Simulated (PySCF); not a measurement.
Gas-phase reaction: GeH₂Cl₂ + 3 GeCl₂ = 2 GeHCl + 2 GeCl₃

Energies from PySCF (xtb for GFN2), thermal terms from the rigid-rotor harmonic-oscillator model, ideal gas at 1 bar. † marks an energy on the PBE0/def2-TZVP geometry and frequencies; other levels use their own. CCSD(T) freezes the core. 6-31G* has spherical d functions here. Open shells (unrestricted): GeCl₃ (multiplicity 2); the rest are closed-shell singlets. GFN2 has no spin-polarisation term. B3LYP is the form with VWN-RPA correlation. Ge: all electrons, no relativistic terms. GeHCl, GeCl₃: computed as isolated molecules; such fragments, hydroxides, amides, oligomers or adducts are transient or little studied in the gas. CCSD(T) isn't extrapolated to the basis-set limit. The harmonic model lacks anharmonicity and excited electronic states, which grow with temperature; levels with a mode under 35 cm⁻¹ are left out.

ΔH° and ΔS° at 298 K: B3LYP/6-31G* 319 kJ, 16 J/K; BLYP/def2-TZVP† 322 kJ, 14 J/K; CCSD(T)/def2-SVP† 304 kJ, 14 J/K; GFN2-xTB 327 kJ, 29 J/K; HF/6-31G* 257 kJ, 10 J/K.

Problem. With the heat capacities included, give log10 K (1 bar) at 800, 1000, 1200, 1400, 2000 K from B3LYP/6-31G*, BLYP/def2-TZVP†, CCSD(T)/def2-SVP†, GFN2-xTB, HF/6-31G*.

Solution. 
```json
[
 {"T (K)": "800", "B3LYP/6-31G*": "-19.9", "BLYP/def2-TZVP†": "-20.2", "CCSD(T)/def2-SVP†": "-19.0", "GFN2-xTB": "-19.7", "HF/6-31G*": "-16.1"},
 {"T (K)": "1000", "B3LYP/6-31G*": "-15.7", "BLYP/def2-TZVP†": "-16.0", "CCSD(T)/def2-SVP†": "-15.0", "GFN2-xTB": "-15.4", "HF/6-31G*": "-12.7"},
 {"T (K)": "1200", "B3LYP/6-31G*": "-12.9", "BLYP/def2-TZVP†": "-13.1", "CCSD(T)/def2-SVP†": "-12.4", "GFN2-xTB": "-12.5", "HF/6-31G*": "-10.5"},
 {"T (K)": "1400", "B3LYP/6-31G*": "-10.9", "BLYP/def2-TZVP†": "-11.1", "CCSD(T)/def2-SVP†": "-10.4", "GFN2-xTB": "-10.4", "HF/6-31G*": "-8.9"},
 {"T (K)": "2000", "B3LYP/6-31G*": "-7.2", "BLYP/def2-TZVP†": "-7.4", "CCSD(T)/def2-SVP†": "-7.0", "GFN2-xTB": "-6.7", "HF/6-31G*": "-5.9"}
]
```
